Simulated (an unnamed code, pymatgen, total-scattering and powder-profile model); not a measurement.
## Polymorphs of BaTi3Ni by powder diffraction

Simulated with pymatgen: kinematic powder X-ray diffraction, neutral independent atoms without anomalous dispersion, Lorentz-polarisation factor of an unpolarised beam without monochromator; no thermal factor.

Reference patterns for Co Kα1 X-rays, λ = 1.78896 Å (the strongest 22 lines at most, each phase's strongest in the range = 100):

A. BaTi3Ni: I4mm, a = 4.258 Å, c = 11.898 Å, 10 atoms in the cell, 5.23 g/cm³.

```tsv
2θ (°)	d (Å)	I	hkl
17.30	5.9488	8.5	002
25.79	4.0086	12.1	101
34.57	3.0105	27.0	110
35.00	2.9744	8.9	004
35.91	2.9019	85.7	103
38.90	2.6861	100.0	112
49.69	2.1288	49.7	200
50.02	2.1159	3.8	114
51.02	2.0771	41.8	105
53.01	2.0043	2.5	202
56.82	1.8801	3.3	211
62.23	1.7311	6.7	204
62.81	1.7164	33.7	213
65.39	1.6560	15.0	116
69.04	1.5785	2.7	107
72.92	1.5053	15.5	220
73.95	1.4872	6.4	008
73.98	1.4867	27.8	215
```

B. BaTi3Ni: I-4m2, a = 4.469 Å, c = 11.562 Å, 10 atoms in the cell, 4.88 g/cm³.

d 4.169 Å (30, 101), d 3.160 Å (16, 110), d 2.919 Å (100, 103), d 2.890 Å (15, 004), d 2.773 Å (75, 112), d 2.235 Å (51, 200), d 2.054 Å (10, 105), d 1.970 Å (8.1, 211), d 1.774 Å (42, 213), d 1.768 Å (13, 204), d 1.645 Å (35, 116), d 1.580 Å (16, 220), d 1.512 Å (7.6, 215), d 1.459 Å (2.5, 206), d 1.445 Å (3.4, 008), d 1.413 Å (2.7, 310)

All phases are invented structures, not known compounds.

Simulated profile: kinematic lines, pseudo-Voigt shape with a Gaussian part from the instrument and a Lorentzian part 0.9λ/(D cos θ) + 4ε tan θ from the sample; no absorption or asymmetry.

The scan: Cu Kα1 X-rays, λ = 1.5406 Å; 10° to 75° in steps of 0.01°; instrument width H² = U tan²θ + V tan θ + W with U = 0.0135, V = -0.00268, W = 0.00831 deg²; strongest peak 10000 counts, Poisson noise, background 2 % of it at low angle. Picked peaks:

| 2θ (°) | height |
| --- | --- |
| 15.318 | 1.5 |
| 21.297 | 33.6 |
| 28.218 | 16.3 |
| 30.606 | 100.0 |
| 30.909 | 15.5 |
| 32.256 | 74.0 |
| 40.331 | 45.7 |
| 42.345 | 1.7 |
| 44.059 | 8.3 |
| 46.043 | 6.4 |
| 47.128 | 1.3 |
| 51.461 | 31.0 |
| 51.654 | 11.4 |
| 55.828 | 23.7 |
| 58.346 | 10.8 |
| 59.633 | 0.6 |
| 61.246 | 4.8 |
| 62.837 | 1.2 |
| 63.716 | 1.7 |
| 64.429 | 2.0 |
| 66.043 | 1.6 |
| 67.338 | 5.5 |
| 68.272 | 8.6 |
| 74.438 | 0.6 |

**Question.** Which of the listed phases is the sample?

B (BaTi3Ni, I-4m2): its lines 101 (d = 4.169 Å) at 21.30°, 112 (d = 2.773 Å) at 32.26°, 200 (d = 2.235 Å) at 40.33° and 116 (d = 1.645 Å) at 55.83° stand free of the others.

The sample is form B alone (microstrain 0.0005).

Wall times in the study that this comes from, which may hold more runs than are used here (BaTi3Ni), all on 4 threads of Arm Neoverse V2, shared host:

| program | run | level | atoms | k-mesh | cutoff | runs | wall time |
| --- | --- | --- | --- | --- | --- | --- | --- |
| pymatgen | X-ray powder pattern | – | – | – | – | 2 | 1.2 s each |
| unnamed code | cell relaxation | PBE, spin-polarised | 5 | 9×9×9 | 420 eV | 1 | 5.3 min |
| unnamed code | cell relaxation | PBE, spin-polarised | 5 | 8×8×8 | 420 eV | 1 | 2.9 min |

[Logs are printed without paths, hosts, clocks, repeated set-up lines and the standing remarks that a program may print on its own settings, such as how far it seeks lower states.]

[A formula made up here can match a known compound.]
